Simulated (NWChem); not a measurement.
Isomers of C₂H₅N₃Si, each optimised at B3LYP/6-31G* with NWChem, gas phase unless a solvent is named. Flexible species stand in one conformer each, which need not be the lowest. Pople sets run with spherical d functions. Relative energies count from the lowest isomer at each level and are electronic, without zero-point energy, on those geometries.

A: N[SiH]1N=CC=N1
B: N[Si@H]1C=NC=N1
C: C(#N)/C=N/[SiH2]N
D: N#C/N=C\[SiH2]N

### Question
Which isomer is lowest, and do the levels agree? Levels: B3LYP/6-31G*; PBE/def2-TZVP; B3LYP/def2-TZVP; LDA (Slater exchange, VWN5)/def2-TZVP; PBE0/def2-TZVP; TPSSh/def2-TZVP; CAM-B3LYP/def2-TZVP.

### Answer
All put A lowest.
| quantity | A | B | C | D |
|---|---|---|---|---|
| relative energy, B3LYP/6-31G* (kcal/mol) | 0.0 | 12.5 | 15.5 | 31.0 |
| relative energy, PBE/def2-TZVP (kcal/mol) | 0.0 | 12.2 | 17.9 | 32.4 |
| relative energy, B3LYP/def2-TZVP (kcal/mol) | 0.0 | 13.4 | 14.3 | 31.8 |
| relative energy, LDA (Slater exchange, VWN5)/def2-TZVP (kcal/mol) | 0.0 | 12.2 | 26.1 | 39.2 |
| relative energy, PBE0/def2-TZVP (kcal/mol) | 0.0 | 13.0 | 20.8 | 36.8 |
| relative energy, TPSSh/def2-TZVP (kcal/mol) | 0.0 | 12.9 | 16.8 | 33.0 |
| relative energy, CAM-B3LYP/def2-TZVP (kcal/mol) | 0.0 | 13.7 | 16.9 | 35.1 |
